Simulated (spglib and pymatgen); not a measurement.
An unreduced description of a crystal follows.

```cif
data_Cs2I6NaPr
_chemical_formula_sum 'Cs2 I6 Na1 Pr1'
_space_group_name_H-M_alt 'P 1'
_space_group_IT_number 1
_cell_length_a 15.41336
_cell_length_b 21.79779
_cell_length_c 15.41336
_cell_angle_alpha 19.471
_cell_angle_beta 33.557
_cell_angle_gamma 19.471
loop_
_space_group_symop_operation_xyz
  'x, y, z'
loop_
_atom_site_label
_atom_site_type_symbol
_atom_site_fract_x
_atom_site_fract_y
_atom_site_fract_z
_atom_site_occupancy
Cs1 Cs 0.41295 0.96528 0.97236 1
Cs2 Cs 0.41295 0.46528 0.97236 1
I1 I 0.91025 0.46933 0.46966 1
I2 I 0.41295 0.96663 0.46966 1
I3 I 0.41295 0.46393 0.47506 1
I4 I 0.91025 0.96663 0.97236 1
I5 I 0.91565 0.46393 0.97236 1
I6 I 0.91565 0.96123 0.47506 1
Na1 Na 0.41295 0.71528 0.97236 1
Pr1 Pr 0.41295 0.21528 0.97236 1
```

Task: Determine the space group and list the independent atoms.

Result: Cubic, point group m-3m, Pearson symbol cF40; the primitive cell holds 10 atoms. Sites, in one of the equivalent choices of origin:

Space group Fm-3m (No. 225); a = 12.585 Å, b = 12.585 Å, c = 12.585 Å, α = 90.00°, β = 90.00°, γ = 90.00°

| atom | site | symmetry | x | y | z |
|---|---|---|---|---|---|
| Cs | 8c | -43m | 0.2500 | 0.2500 | 0.2500 |
| Na | 4b | m-3m | 0.5000 | 0.5000 | 0.5000 |
| Pr | 4a | m-3m | 0.0000 | 0.0000 | 0.0000 |
| I | 24e | 4m.m | 0.0000 | 0.0000 | 0.2487 |

The structure is the DFT-relaxed one (GGA, GGA+U or r2SCAN) of Materials Project entry mp-1112144. Analysis: spglib and pymatgen, 0.01 Å.
